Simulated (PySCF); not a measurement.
Gas-phase reaction: SiH₂(NH₂)₂ + 6 Cl + SiH₄ → 2 SiCl₃NH₂ + 3 H₂

Method: PySCF energies plus ideal-gas RRHO corrections (1 bar). † marks an energy on the PBE0/def2-TZVP geometry and frequencies. MP2 freezes the core. Open shells (unrestricted): Cl (multiplicity 2, electronic degeneracy 6); the rest are closed-shell singlets. Spin-orbit splitting is ignored; it lowers the true energy and changes the entropy of Cl. B3LYP is the form with VWN-RPA correlation. No R ln 2 is added for the mirror-image form of SiH₂(NH₂)₂. SiH₂(NH₂)₂, SiCl₃NH₂: computed as isolated molecules; such fragments, hydroxides, amides, oligomers or adducts are transient or little studied in the gas. MP2 isn't extrapolated to the basis-set limit; its ΔH°(298 K) is -1678.9 kJ in def2-SVP and -1866.9 kJ in def2-TZVPP. The harmonic model lacks anharmonicity and excited electronic states, which grow with temperature; levels with a mode under 35 cm⁻¹ are left out. Internal rotation in SiH₂(NH₂)₂, SiCl₃NH₂ is treated as a harmonic vibration of one conformer, which makes the entropy rough.

ΔH° and ΔS° at 298 K: B3LYP/def2-TZVP† -1689 kJ, -393 J/K; M06-2X/def2-TZVP† -1831 kJ, -393 J/K; MP2/def2-SVP† -1679 kJ, -393 J/K.

**Question.** With the heat capacities included, give log10 K (1 bar) at 500, 800, 1000, 2000, 2500 K from B3LYP/def2-TZVP†, M06-2X/def2-TZVP†, MP2/def2-SVP†.

**Answer.** 
```json
[
 {"T (K)": "500", "B3LYP/def2-TZVP†": "156.1", "M06-2X/def2-TZVP†": "171.0", "MP2/def2-SVP†": "155.1"},
 {"T (K)": "800", "B3LYP/def2-TZVP†": "90.3", "M06-2X/def2-TZVP†": "99.6", "MP2/def2-SVP†": "89.7"},
 {"T (K)": "1000", "B3LYP/def2-TZVP†": "68.4", "M06-2X/def2-TZVP†": "75.9", "MP2/def2-SVP†": "67.9"},
 {"T (K)": "2000", "B3LYP/def2-TZVP†": "24.6", "M06-2X/def2-TZVP†": "28.3", "MP2/def2-SVP†": "24.3"},
 {"T (K)": "2500", "B3LYP/def2-TZVP†": "15.7", "M06-2X/def2-TZVP†": "18.7", "MP2/def2-SVP†": "15.5"}
]
```
